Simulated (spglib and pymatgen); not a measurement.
KLu(MoO$_{4}$)$_{2}$: trigonal, a = 5.9966 Å, b = 5.9966 Å, c = 7.9168 Å, α = 90.00°, β = 90.00°, γ = 120.00°.

### Question
Give the spacings of the planes (221) and (0 -2 3) and the angle between them.

### Answer
d(221) = 1.473 Å, d(0 -2 3) = 1.851 Å, angle between normals 118.4°; both lie in the zone [4 -3 -2].

### Question
Give the spacings of the planes (323) and (3 3 -2) and the angle between them.

### Answer
d(323) = 1.086 Å, d(3 3 -2) = 0.969 Å, angle between normals 39.0°; both lie in the zone [-13 15 3].

### Question
Compute d for (301) and (2 -1 2) and their interplanar angle.

### Answer
d(301) = 1.691 Å, d(2 -1 2) = 2.390 Å, angle between normals 36.5°; both lie in the zone [1 -4 -3].

The structure is the DFT-relaxed one (GGA, GGA+U or r2SCAN) of Materials Project entry mp-1211421. Analysis: spglib and pymatgen, 0.01 Å.
